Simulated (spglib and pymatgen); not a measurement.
## TiAg2(IO3)6: one structure

A powder of TiAg2(IO3)6 is trigonal.

Simulated powder pattern, Co Kα, λ = 1.79026 Å (kinematic, ideal powder, no thermal factors, no anomalous dispersion; the 18 strongest lines at most, above 1 %, up to 2θ = 90°):

```tsv
2θ (°)	I/Imax (%)
28.06	45
29.98	46
32.50	50
32.87	100
40.37	43
46.89	21
51.57	16
54.41	9.9
58.21	14
58.86	21
58.92	19
59.94	13
61.70	11
68.08	9.7
71.24	10
76.12	8.5
77.69	6.5
84.28	7.0
```

Index the lines and give the lattice centring and cell parameters.

Centring R, a = b = 11.082 Å, c = 11.562 Å, α = β = 90.00°, γ = 120.00°. Lines: 28.06° (2 0 -2 2), 29.98° (3 -1 -2 1)+(2 1 -3 1), 32.50° (3 0 -3 0), 32.87° (1 1 -2 3)+(2 -1 -1 3), 40.37° (1 3 -4 1)+(4 -3 -1 1), 46.89° (4 -2 -2 3)+(2 2 -4 3), 51.57° (2 3 -5 2)+(5 -3 -2 2), 54.41° (4 -3 -1 4)+(1 3 -4 4), 58.21° (1 4 -5 3)+(4 1 -5 3), 58.86° (5 0 -5 2), 58.92° (2 -1 -1 6)+(1 1 -2 6), 59.94° (6 -4 -2 1)+(2 4 -6 1), 61.70° (3 1 -4 5)+(4 -1 -3 5), 68.08° (0 5 -5 4), 71.24° (2 5 -7 0)+(5 2 -7 0), 76.12° (1 6 -7 1)+(7 -6 -1 1), 77.69° (6 -2 -4 5)+(4 2 -6 5), 84.28° (5 3 -8 2)+(8 -3 -5 2). The structure behind the pattern has space group R-3, hexagonal axes (No. 148); the lines alone need not fix it.

The structure is the DFT-relaxed one (GGA, GGA+U or r2SCAN) of Materials Project entry mp-1194095. Worked out with spglib and pymatgen to 0.01 Å.
